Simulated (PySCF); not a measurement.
FH5O2Si2, SMILES F[Si@@H](O[SiH3])O.

Coordinates come from a B3LYP-D3(BJ)/def2-SVP optimisation. The structure was generated by enumeration; whether it is a known compound was not checked. One conformer was computed; it need not be the lowest.

Computed with TDA-B3LYP/def2-SVPD (PySCF).

Vertical excitations. The molecule is in vacuum.

Computed lowest excited states:
```csv
state,energy (eV),λ (nm),f,main pairs
S1,7.44,167,0.002,HOMO→LUMO 93 %
S2,7.61,163,0.004,HOMO−1→LUMO 93 %
S3,8.18,152,0.031,"HOMO→LUMO+1 55 %, HOMO−2→LUMO 28 %"
S4,8.29,150,0.023,"HOMO→LUMO+1 32 %, HOMO−1→LUMO+1 30 %, HOMO−2→LUMO 25 %"
S5,8.45,147,0.077,HOMO→LUMO+2 83 %
S6,8.49,146,0.009,"HOMO−1→LUMO+1 39 %, HOMO−2→LUMO 30 %, HOMO−1→LUMO+2 10 %, HOMO→LUMO+2 10 %"
S7,8.63,144,0.050,HOMO−1→LUMO+2 86 %
S8,8.85,140,0.003,"HOMO→LUMO+3 59 %, HOMO−1→LUMO+4 22 %, HOMO→LUMO+5 14 %"
S9,8.97,138,0.022,HOMO−2→LUMO+1 71 %
S10,9.06,137,0.008,"HOMO−3→LUMO 41 %, HOMO−4→LUMO 35 %, HOMO−2→LUMO+1 6 %"
T1,7.09,175,0,HOMO→LUMO 86 %
T2,7.25,171,0,HOMO−1→LUMO 84 %
T3,7.83,158,0,"HOMO−2→LUMO 43 %, HOMO→LUMO+1 22 %, HOMO−2→LUMO+1 14 %, HOMO−1→LUMO+1 10 %"
T4,8.02,155,0,"HOMO→LUMO+2 50 %, HOMO→LUMO+1 25 %"
```
Triplets are in the Tamm–Dancoff approximation.
